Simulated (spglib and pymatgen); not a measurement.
**ErGaPd in Pnma**

Space group Pnma (No. 62); a = 6.8701 Å, b = 4.4211 Å, c = 7.5314 Å, α = β = γ = 90.00°

```tsv
atom	site	symmetry	x	y	z
Er	4c	.m.	0.4849	0.2500	0.2004
Ga	4c	.m.	0.1791	0.7500	0.0779
Pd	4c	.m.	0.2183	0.2500	0.9064
```

The cell is strained by +3 % along [110]; perpendicular directions and fractional coordinates are kept.

Question: Which space group has the crystal after this change?

Answer: Monoclinic, point group 2/m (order 4, from 8), Pearson symbol mP12. (No energy is implied.) Sites in one of the equivalent settings:

Space group P2₁/c (No. 14); a = 4.460 Å, b = 7.531 Å, c = 7.016 Å, α = γ = 90.00°, β = 91.54°

```csv
atom,site,symmetry,x,y,z
Er,4e,1,0.2500,0.7004,0.0151
Ga,4e,1,0.2500,0.0779,0.1791
Pd,4e,1,0.2500,0.4064,0.2817
```

Structure: Materials Project mp-31387, relaxed with DFT. (spglib and pymatgen; tolerance 0.01 Å.)
